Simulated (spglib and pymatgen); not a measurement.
**HoBi in Fm-3m**

Space group Fm-3m (No. 225); a = 6.2858 Å, b = 6.2858 Å, c = 6.2858 Å, α = 90.00°, β = 90.00°, γ = 90.00°

| atom | site | symmetry | x | y | z |
|---|---|---|---|---|---|
| Ho | 4a | m-3m | 0.0000 | 0.0000 | 0.0000 |
| Bi | 4b | m-3m | 0.5000 | 0.5000 | 0.5000 |

Question: What layers does a cut along (110) meet, and what is the surface unit cell?

Answer: Surface mesh 4.445 Å × 6.286 Å, angle 90.0°, area 27.94 Å². The stacking repeats (up to a lateral shift) every 2.222 Å. Layers (atoms within 0.1 Å grouped), per mesh:

```
layer  height (Å)  atoms  gap to next (Å)
-----  ----------  -----  ---------------
1            0.00  Bi Ho             2.22
```

The structure is the DFT-relaxed one (GGA, GGA+U or r2SCAN) of Materials Project entry mp-22866. By spglib and pymatgen, symprec 0.01 Å.
